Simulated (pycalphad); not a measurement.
# Phase fractions of Al-2.37W (at.%)

All values are pycalphad results on the COST 507 light-alloy database (1999) (1 atm), not direct measurements. These are 1990s assessments: newer ones move some temperatures and phases. Phase fractions are per mole of atoms.

| T (K) | liquid | AL4W | AL5W | fcc | AL12W |
|---|---|---|---|---|---|
| 1450 | 1.000 | - | - | - | - |
| 1370 | 0.951 | 0.049 | - | - | - |
| 1290 | 0.918 | 0.082 | - | - | - |
| 1210 | 0.900 | 0.100 | - | - | - |
| 1130 | 0.868 | - | 0.132 | - | - |
| 1050 | 0.862 | - | 0.138 | - | - |
| 970 | 0.859 | - | 0.141 | - | - |
| 890 | - | - | - | 0.694 | 0.306 |
| 810 | - | - | - | 0.693 | 0.307 |
| 730 | - | - | - | 0.692 | 0.308 |
| 650 | - | - | - | 0.692 | 0.308 |
| 570 | - | - | - | 0.692 | 0.308 |

Database names, with the compositions (at.%) that they take in these runs: AL4W: Al 80 W 20; AL5W: Al 83 W 17; AL12W: Al 92 W 8.
